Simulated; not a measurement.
SiC (zinc blende; 3C polytype), cell Si32C32, with the crystal as the starting point, above the temperature where the real material changes phase or loses its order [in the run: it stayed crystalline; mean temperature 2650 K (target 2760 K)]; MD at a mean temperature of 2650 K and a mean pressure of -0.9 GPa, 2.2 ps sampled (in preparation the cell's shape was held), k-points: Γ only, no spin polarisation or spin-orbit coupling.

Prepared at the same level. The cell wasn't fully relaxed to the target pressure: the run's mean is -0.9 GPa. On the run's last frame a denser k-mesh moved the forces by 0.125 eV/Å rms, the static pressure by 0.10 GPa and the free energy by -52 meV/atom, which is about how far such values are converged. Warnings of the run: stress scf threshold loose, symmetry auto disabled.

Task: Give the coordination of Si (bonds up to C-Si 2.78 Å); volume per atom; coordination of C (bonds up to C-Si 2.78 Å); Si-C-Si angle; first peak of g(C-C) at the level PBE.

Result: 
| Property | Value |
|---|---|
| coordination of Si (bonds up to C-Si 2.78 Å) | 4.00 (4-fold 100 %) |
| volume per atom | 11.1 Å³ |
| coordination of C (bonds up to C-Si 2.78 Å) | 4.00 (4-fold 100 %) |
| Si-C-Si angle | mean 109°, spread 8°, most frequent near 110° |
| first peak of g(C-C) | 3.14 Å, height 4.8 |
